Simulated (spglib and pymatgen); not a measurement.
Sm2Ge2Ru: a form to analyse

The cell below is in an arbitrary setting: basis, origin, orientation and order of atoms are not standard.

```cif
data_Ge4Ru2Sm4
_chemical_formula_sum 'Ge4 Ru2 Sm4'
_space_group_name_H-M_alt 'P 1'
_space_group_IT_number 1
_cell_length_a 5.92146
_cell_length_b 11.28066
_cell_length_c 10.42014
_cell_angle_alpha 22.524
_cell_angle_beta 116.961
_cell_angle_gamma 123.957
loop_
_space_group_symop_operation_xyz
  'x, y, z'
loop_
_atom_site_label
_atom_site_type_symbol
_atom_site_fract_x
_atom_site_fract_y
_atom_site_fract_z
_atom_site_occupancy
Ge1 Ge 0.95550 0.80732 0.10188 1
Ge2 Ge 0.56386 0.11150 0.92996 1
Ge3 Ge 0.27026 0.96470 0.38372 1
Ge4 Ge 0.24910 0.95412 0.64812 1
Ru1 Ru 0.80540 0.73227 0.36772 1
Ru2 Ru 0.71396 0.18655 0.66412 1
Sm1 Sm 0.62912 0.64413 0.94084 1
Sm2 Sm 0.89024 0.27469 0.09100 1
Sm3 Sm 0.25638 0.45776 0.34423 1
Sm4 Sm 0.26298 0.46106 0.68761 1
```

Task: Reduce this cell to its standard setting and name the space group.

Result: Monoclinic, point group 2/m, Pearson symbol mS20; the primitive cell holds 10 atoms. Sites, in one of the equivalent choices of origin:

Space group C2/m (No. 12); a = 11.026 Å, b = 4.321 Å, c = 10.420 Å, α = γ = 90.00°, β = 119.14°

| atom | site | symmetry | x | y | z |
|---|---|---|---|---|---|
| Sm | 4i | m | 0.1847 | 0.5000 | 0.1096 |
| Sm | 4i | m | 0.4984 | 0.0000 | 0.3267 |
| Ge | 4i | m | 0.0053 | 0.0000 | 0.8731 |
| Ge | 4i | m | 0.1521 | 0.0000 | 0.5661 |
| Ru | 4i | m | 0.2271 | 0.0000 | 0.3753 |

The structure is the DFT-relaxed one (GGA, GGA+U or r2SCAN) of Materials Project entry mp-22044. By spglib and pymatgen, symprec 0.01 Å.
